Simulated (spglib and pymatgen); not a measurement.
Er2Fe14Si3: hexagonal, a = 8.3055 Å, b = 8.3055 Å, c = 8.1800 Å, α = 90.00°, β = 90.00°, γ = 120.00°.

**Question.** Give the spacings of the planes (102) and (322) and the angle between them.

**Answer.** d(102) = 3.555 Å, d(322) = 1.530 Å, angle between normals 41.8°; both lie in the zone [-2 2 1].

**Question.** Give the spacings of the planes (-2 -1 3) and (-2 3 -1) and the angle between them.

**Answer.** d(-2 -1 3) = 1.925 Å, d(-2 3 -1) = 2.580 Å, angle between normals 108.6°; both lie in the zone [-1 -1 -1].

**Question.** Give the spacings of the planes (-2 2 3) and (-1 2 3) and the angle between them.

**Answer.** d(-2 2 3) = 2.173 Å, d(-1 2 3) = 2.279 Å, angle between normals 17.6°; both lie in the zone [0 3 -2].

Coordinates from mp-1204517 of the Materials Project (computed, not measured). By spglib and pymatgen, symprec 0.01 Å.
